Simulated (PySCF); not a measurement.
Gas-phase reaction: AlH + 4 F ⇌ AlF3 + HF

Energies from PySCF, thermal terms from the rigid-rotor harmonic-oscillator model, ideal gas at 1 bar. 'Table' is the NASA 1993 thermochemical table (part measured, part estimated). After a fit of one offset per element over all species, the range-separated, M06-2X, PBE0/def2-QZVP and CCSD(T)/def2-TZVPP enthalpies, where run, lie to one side of the table for AlH (-36 kJ/mol): a fault of the table's entry, another state or a shared error of the levels is possible; this was not checked at source. † marks an energy on the PBE0/def2-TZVP geometry and frequencies; other levels use their own. MP2 freezes the core. 6-31G* has spherical d functions here. Open shells (unrestricted): F (multiplicity 2); the rest are closed-shell singlets. Spin-orbit splitting is ignored; it lowers the true energy and changes the entropy of F. MP2 isn't extrapolated to the basis-set limit. The table's entry may be an old estimate for AlH, AlF3 (not checked at source).

```
level               ΔH°(298 K), kJ
------------------  --------------
table                      -2058.8
HF/6-31G*                      [?]
HF/def2-TZVP†              -1488.5
MP2/def2-TZVPP†                [?]
PBE/def2-TZVP†             -2046.8
PBE0/def2-SVP†                 [?]
r2SCAN/def2-TZVP†          -2026.6
ωB97X-V/def2-TZVP†             [?]
```

Question: Some entries are withheld; supply them.

Answer: 
- HF/6-31G*, ΔH°(298 K), kJ: -1429.5
- MP2/def2-TZVPP†, ΔH°(298 K), kJ: -2129.3
- PBE0/def2-SVP†, ΔH°(298 K), kJ: -1931.9
- ωB97X-V/def2-TZVP†, ΔH°(298 K), kJ: -2001.2
